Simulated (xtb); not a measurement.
xtb input (GFN1-xTB):

```bash
xtb mol.xyz --gfn 1 --sp --chrg -1 --uhf 0
```
mol.xyz:
```
17

C     -1.95561335     0.91234302     0.81346032
C     -0.83835130    -0.09505271     0.53070346
C     -1.41682695    -1.34774338    -0.13312180
C      0.30433600     0.51360752    -0.28916465
C      1.69255718    -0.20615224    -0.15758550
O      2.65769323     0.32887307    -0.88130629
H     -2.39856200     1.26822540    -0.12283843
H     -1.57021640     1.78510526     1.34636537
H     -2.76094804     0.47329768     1.41610622
H     -0.41278210    -0.39889102     1.49783661
H     -2.17185107    -1.82992771     0.49911039
H     -1.89439529    -1.08762597    -1.08428547
H     -0.62753000    -2.06977313    -0.34339139
H      0.03840978     0.53552633    -1.35396391
H      0.47034336     1.55447618     0.01295147
H      1.87219344    -0.21799120     0.97278530
H      1.47718312    -1.30541985    -0.37597674
```

Output:

```
           -------------------------------------------------
          |                Calculation Setup                |
           -------------------------------------------------

           -------------------------------------------------
          |                 G F N 1 - x T B                 |
           -------------------------------------------------

        Reference                      10.1021/acs.jctc.7b00118
      * Hamiltonian:
        H0-scaling (s, p, d)           1.850000    2.250000    2.000000
        zeta-weighting                 0.000000
      * Dispersion:
        s8                             2.400000
        a1                             0.630000
        a2                             5.000000
        s9                             0.000000
      * Repulsion:
        kExp                           1.500000
        rExp                           1.000000
      * Coulomb:
        alpha                          2.000000
        third order                    atomic
        anisotropic                    false
      * Halogen bond correction:
        rad-scale                      1.300000
        damping                        0.440000

          ...................................................
          :                      SETUP                      :
          :.................................................:
          :  # basis functions                  46          :
          :  # atomic orbitals                  46          :
          :  # shells                           34          :
          :  # electrons                        38          :
          :  # halogen bonds                     0          :
          :  max. iterations                   250          :
          :  Hamiltonian                  GFN1-xTB          :
          :  restarted?                      false          :
          :  GBSA solvation                  false          :
          :  PC potential                    false          :
          :  electronic temp.          300.0000000     K    :
          :  accuracy                    1.0000000          :
          :  -> integral cutoff          0.2500000E+02      :
          :  -> integral neglect         0.1000000E-07      :
          :  -> SCF convergence          0.1000000E-05 Eh   :
          :  -> wf. convergence          0.2000000E-04 e    :
          :  Broyden damping             0.4000000          :
          :  net charge                         -1          :
          :  unpaired electrons                  0          :
          ...................................................

 iter      E             dE          RMSdq      gap      omega  full diag
   1    -21.5374218 -0.215374E+02  0.790E+00    6.74       0.0  T
   2    -21.6200313 -0.826095E-01  0.474E+00    4.78       1.0  T
   3    -21.6220174 -0.198613E-02  0.847E-01    2.95       1.0  T
   4    -21.6243959 -0.237849E-02  0.794E-02    3.45       1.0  T
   5    -21.6244787 -0.827890E-04  0.248E-02    3.47       1.0  T
   6    -21.6244841 -0.541465E-05  0.744E-03    3.50       3.3  T
   7    -21.6244845 -0.374814E-06  0.137E-03    3.51      17.8  T
   8    -21.6244845 -0.834057E-08  0.191E-04    3.51     126.7  T
   9    -21.6244845 -0.390955E-09  0.753E-05    3.51     322.0  T

   *** convergence criteria satisfied after 9 iterations ***

         #    Occupation            Energy/Eh            Energy/eV
      -------------------------------------------------------------
         1        2.0000           -0.5152205             -14.0199
       ...           ...                  ...                  ...
        13        2.0000           -0.3237397              -8.8094
        14        2.0000           -0.3154318              -8.5833
        15        2.0000           -0.2844083              -7.7391
        16        2.0000           -0.2796941              -7.6109
        17        2.0000           -0.2394747              -6.5164
        18        2.0000           -0.1361449              -3.7047
        19        2.0000           -0.1304368              -3.5494 (HOMO)
        20                         -0.0012843              -0.0349 (LUMO)
        21                          0.0058547               0.1593
        22                          0.0361607               0.9840
        23                          0.0572640               1.5582
        24                          0.0715783               1.9477
       ...                                ...                  ...
        46                          0.6352081              17.2849
      -------------------------------------------------------------
                  HL-Gap            0.1291525 Eh            3.5144 eV
             Fermi-level           -0.0658605 Eh           -1.7922 eV

 SCC (total)                   0 d,  0 h,  0 min,  0.013 sec
 SCC setup                      ...        0 min,  0.000 sec (  0.734%)
 Dispersion                     ...        0 min,  0.000 sec (  0.481%)
 classical contributions        ...        0 min,  0.000 sec (  0.189%)
 integral evaluation            ...        0 min,  0.003 sec ( 26.054%)
 iterations                     ...        0 min,  0.003 sec ( 21.401%)
 molecular gradient             ...        0 min,  0.007 sec ( 50.166%)
 printout                       ...        0 min,  0.000 sec (  0.870%)

         :::::::::::::::::::::::::::::::::::::::::::::::::::::
         ::                     SUMMARY                     ::
         :::::::::::::::::::::::::::::::::::::::::::::::::::::
         :: total energy             -21.402769182008 Eh    ::
         :: gradient norm              0.029291400676 Eh/a0 ::
         :: HOMO-LUMO gap              3.514419633288 eV    ::
         ::.................................................::
         :: SCC energy               -21.624484489154 Eh    ::
         :: -> electrostatic           0.219380625033 Eh    ::
         :: repulsion energy           0.227695659992 Eh    ::
         :: dispersion energy         -0.005980352846 Eh    ::
         :: halogen bond corr.         0.000000000000 Eh    ::
         :: add. restraining           0.000000000000 Eh    ::
         :: total charge              -1.000000000000 e     ::
         :::::::::::::::::::::::::::::::::::::::::::::::::::::

           -------------------------------------------------
          |                Property Printout                |
           -------------------------------------------------

    * Orbital Energies and Occupations

         #    Occupation            Energy/Eh            Energy/eV
      -------------------------------------------------------------
         1        2.0000           -0.5152205             -14.0199
       ...           ...                  ...                  ...
         7        2.0000           -0.3963071             -10.7841
         8        2.0000           -0.3939176             -10.7190
         9        2.0000           -0.3789499             -10.3118
        10        2.0000           -0.3724722             -10.1355
        11        2.0000           -0.3503760              -9.5342
        12        2.0000           -0.3408869              -9.2760
        13        2.0000           -0.3237397              -8.8094
        14        2.0000           -0.3154318              -8.5833
        15        2.0000           -0.2844083              -7.7391
        16        2.0000           -0.2796941              -7.6109
        17        2.0000           -0.2394747              -6.5164
        18        2.0000           -0.1361449              -3.7047
        19        2.0000           -0.1304368              -3.5494 (HOMO)
        20                         -0.0012843              -0.0349 (LUMO)
        21                          0.0058547               0.1593
        22                          0.0361607               0.9840
        23                          0.0572640               1.5582
        24                          0.0715783               1.9477
        25                          0.0772758               2.1028
        26                          0.0814430               2.2162
        27                          0.1010480               2.7497
        28                          0.1241978               3.3796
        29                          0.1341688               3.6509
        30                          0.1656145               4.5066
       ...                                ...                  ...
        46                          0.6352081              17.2849
      -------------------------------------------------------------
                  HL-Gap            0.1291525 Eh            3.5144 eV
             Fermi-level           -0.0658605 Eh           -1.7922 eV

  Mulliken/CM5 charges         n(s)   n(p)   n(d)
     1C    -0.08925 -0.23755   1.011  3.078  0.000
     2C     0.00182 -0.07236   1.050  2.948  0.000
     3C    -0.08665 -0.23544   1.009  3.078  0.000
     4C    -0.09505 -0.20074   1.051  3.044  0.000
     5C     0.27731  0.21309   0.964  2.758  0.000
     6O    -0.84758 -0.90318   1.748  5.100  0.000
     7H     0.00797  0.05982   0.992  0.000  0.000
     8H     0.01192  0.06349   0.988  0.000  0.000
     9H    -0.00426  0.04670   1.004  0.000  0.000
    10H     0.00098  0.05948   0.999  0.000  0.000
    11H    -0.00738  0.04368   1.007  0.000  0.000
    12H     0.00737  0.05927   0.993  0.000  0.000
    13H     0.02380  0.07629   0.976  0.000  0.000
    14H    -0.00417  0.05311   1.004  0.000  0.000
    15H    -0.00185  0.05562   1.002  0.000  0.000
    16H    -0.09932 -0.04283   1.099  0.000  0.000
    17H    -0.09568 -0.03845   1.096  0.000  0.000

Wiberg/Mayer (AO) data.
largest (>0.10) Wiberg bond orders for each atom

 ---------------------------------------------------------------------------
     #   Z sym  total        # sym  WBO       # sym  WBO       # sym  WBO
 ---------------------------------------------------------------------------
     1   6 C    3.994 --     2 C    1.002     7 H    0.988     9 H    0.987
                             8 H    0.987
     2   6 C    3.983 --     3 C    1.006     1 C    1.002     4 C    0.992
                            10 H    0.972
     3   6 C    3.995 --     2 C    1.006    11 H    0.988    12 H    0.988
                            13 H    0.982
     4   6 C    3.959 --     2 C    0.992    14 H    0.978    15 H    0.976
                             5 C    0.909
     5   6 C    3.975 --     6 O    1.175    16 H    0.932    17 H    0.929
                             4 C    0.909
     6   8 O    1.432 --     5 C    1.175
     7   1 H    1.011 --     1 C    0.988
     8   1 H    1.014 --     1 C    0.987
     9   1 H    1.009 --     1 C    0.987
    10   1 H    1.016 --     2 C    0.972
    11   1 H    1.009 --     3 C    0.988
    12   1 H    1.010 --     3 C    0.988
    13   1 H    1.025 --     3 C    0.982
    14   1 H    1.024 --     4 C    0.978
    15   1 H    1.026 --     4 C    0.976
    16   1 H    1.024 --     5 C    0.932
    17   1 H    1.024 --     5 C    0.929
 ---------------------------------------------------------------------------

Topologies differ in total number of bonds
Writing topology from bond orders to xtbtopo.mol

 dipole moment from electron density (au)
     X       Y       Z
  -4.2687  -0.5733   1.4716  total (Debye):   11.569

           -------------------------------------------------
          | TOTAL ENERGY              -21.402769182008 Eh   |
          | GRADIENT NORM               0.029291400676 Eh/α |
          | HOMO-LUMO GAP               3.514419633288 eV   |
           -------------------------------------------------

------------------------------------------------------------------------
------------------------------------------------------------------------
 total:
Note: The following floating-point exceptions are signalling: IEEE_DENORMAL
normal termination of xtb
 SCF:
```

It need not be the lowest isomer of its formula. Whether it binds its extra electron was not tested at this geometry.
